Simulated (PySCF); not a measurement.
Gas-phase reaction: Ge2O2 + 3 N2H2 ⇌ Ge2H6 + 6 N + O2

Method: PySCF energies plus ideal-gas RRHO corrections (1 bar). † marks an energy on the PBE0/def2-TZVP geometry and frequencies; other levels use their own. MP2 and CCSD(T) freeze the core. 6-31G* has spherical d functions here. Open shells (unrestricted): N (multiplicity 4), O2 (multiplicity 3); the rest are closed-shell singlets. B3LYP is the form with VWN-RPA correlation. Ge: all electrons, no relativistic terms. Ge2O2: computed as isolated molecules; such fragments, hydroxides, amides, oligomers or adducts are transient or little studied in the gas. MP2 isn't extrapolated to the basis-set limit; its ΔH°(298 K) is 2372.2 kJ in def2-SVP and 2604.7 kJ in def2-TZVPP. CCSD(T) isn't extrapolated to the basis-set limit; its ΔH°(298 K) is 2270.8 kJ in def2-SVP and 2457.3 kJ in def2-TZVPP. The harmonic model lacks anharmonicity and excited electronic states, which grow with temperature; levels with a mode under 35 cm⁻¹ are left out. Internal rotation in Ge2H6 is treated as a harmonic vibration of one conformer, which makes the entropy rough.

```
level                ΔE electronic, kJ  ΔH°(298 K), kJ  ΔS°(298 K), J/K  ΔG°(1200 K), kJ
-------------------  -----------------  --------------  ---------------  ---------------
B3LYP/6-31G*                      2660            2567              471             1952
BLYP/def2-TZVP†                   2903            2810              473             2191
CCSD(T)/def2-SVP†                 2364            2271              473             1652
CCSD(T)/def2-TZVPP†               2550            2457              473             1839
HF/6-31G*                          978             869              475              247
HF/def2-TZVP†                     1101            1008              473              390
MP2/def2-SVP†                     2465            2372              473             1754
PBE/def2-TZVP†                    2964            2870              473             2252
PBE0/def2-SVP†                    2668            2575              473             1957
r2SCAN/def2-TZVP†                 2614            2521              473             1902
LDA/def2-TZVP†                    3369            3275              473             2657
```
ΔH° is lowest at HF/6-31G* and highest at LDA/def2-TZVP†. No reference value is set beside these.
